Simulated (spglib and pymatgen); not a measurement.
## CdHg2SO6: one structure

The cell below is in an arbitrary setting: basis, origin, orientation and order of atoms are not standard.

```
CdHg2SO6
1.0
    6.82050    -1.85052     2.10859
  -13.77256     6.90836     6.36686
   -4.36622    -4.09987    -4.55337
Cd Hg O S
2 4 12 2
Direct
  0.48702   0.31003   0.01478
  0.51082   0.86123   0.22778
  0.04102   0.86803   0.24448
  0.54792   0.86873   0.74688
  0.44992   0.30253   0.49568
  0.95682   0.30323   0.99808
  0.28562   0.90803   0.97428
  0.42102   0.22183   0.70878
  0.58332   0.81873   0.00388
  0.33002   0.50083   0.84648
  0.71222   0.26323   0.26828
  0.41452   0.35253   0.23868
  0.57682   0.94943   0.53378
  0.98682   0.91283   0.60708
  0.64042   0.52393   0.76368
  0.01102   0.25843   0.63548
  0.66782   0.67043   0.39608
  0.35742   0.64733   0.47888
  0.18112   0.39073   0.63398
  0.81672   0.78053   0.60858
```

Problem. Determine the space group and list the independent atoms.

Solution. Triclinic, point group -1, Pearson symbol aP20; the primitive cell holds 20 atoms. Sites, in one of the equivalent choices of origin:

Space group P-1 (No. 2); a = 6.8853 Å, b = 7.3749 Å, c = 7.5760 Å, α = 73.03°, β = 66.89°, γ = 63.58°

| atom | site | symmetry | x | y | z |
|---|---|---|---|---|---|
| Cd | 2i | 1 | 0.3309 | 0.1298 | 0.2244 |
| Hg | 2i | 1 | 0.1575 | 0.3597 | 0.7831 |
| Hg | 2i | 1 | 0.3408 | 0.6365 | 0.2176 |
| S | 2i | 1 | 0.7924 | 0.1356 | 0.3051 |
| O | 2i | 1 | 0.0306 | 0.1113 | 0.1776 |
| O | 2i | 1 | 0.5487 | 0.8016 | 0.1362 |
| O | 2i | 1 | 0.6586 | 0.1749 | 0.1728 |
| O | 2i | 1 | 0.2041 | 0.0608 | 0.5617 |
| O | 2i | 1 | 0.1495 | 0.4687 | 0.2669 |
| O | 2i | 1 | 0.6900 | 0.3093 | 0.4152 |

The structure is the DFT-relaxed one (GGA, GGA+U or r2SCAN) of Materials Project entry mp-560904. Analysis: spglib and pymatgen, 0.01 Å.
